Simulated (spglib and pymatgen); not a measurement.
## PrCuSn$_{2}$ in Cmcm

Space group Cmcm (No. 63); a = 4.491 Å, b = 18.600 Å, c = 4.712 Å, α = β = γ = 90.00°

| atom | site | symmetry | x | y | z |
|---|---|---|---|---|---|
| Pr | 4c | m2m | 0.0000 | 0.1045 | 0.7500 |
| Cu | 4c | m2m | 0.0000 | 0.6761 | 0.2500 |
| Sn | 4c | m2m | 0.0000 | 0.5408 | 0.2500 |
| Sn | 4c | m2m | 0.0000 | 0.2493 | 0.2500 |

In the conventional cell, repeated periodically, the Sn atom at (0.0000, 0.5408, 0.2500) of the first cell is removed; no atom relaxes.

Question: Give the symmetry of the changed crystal and its independent sites.

Answer: Orthorhombic, point group mm2 (order 4, from 8), Pearson symbol oP15. Sites in one of the equivalent settings:

Space group Pmm2 (No. 25); a = 4.491 Å, b = 4.712 Å, c = 18.600 Å, α = 90.00°, β = 90.00°, γ = 90.00°

```
atom  site  symmetry       x       y       z
----  ----  --------  ------  ------  ------
Pr      1c       mm2  0.5000  0.0000  0.3955
Pr      1b       mm2  0.0000  0.5000  0.1045
Cu      1c       mm2  0.5000  0.0000  0.1761
Cu      1b       mm2  0.0000  0.5000  0.3239
Sn      1c       mm2  0.5000  0.0000  0.0408
Sn      1a       mm2  0.0000  0.0000  0.2493
Sn      1d       mm2  0.5000  0.5000  0.2507
Pr      1a       mm2  0.0000  0.0000  0.8955
Pr      1d       mm2  0.5000  0.5000  0.6045
Cu      1a       mm2  0.0000  0.0000  0.6761
Cu      1d       mm2  0.5000  0.5000  0.8239
Sn      1a       mm2  0.0000  0.0000  0.5408
Sn      1d       mm2  0.5000  0.5000  0.9592
Sn      1c       mm2  0.5000  0.0000  0.7493
Sn      1b       mm2  0.0000  0.5000  0.7507
```

Coordinates from mp-1095168 of the Materials Project (computed, not measured). By spglib and pymatgen, symprec 0.01 Å.
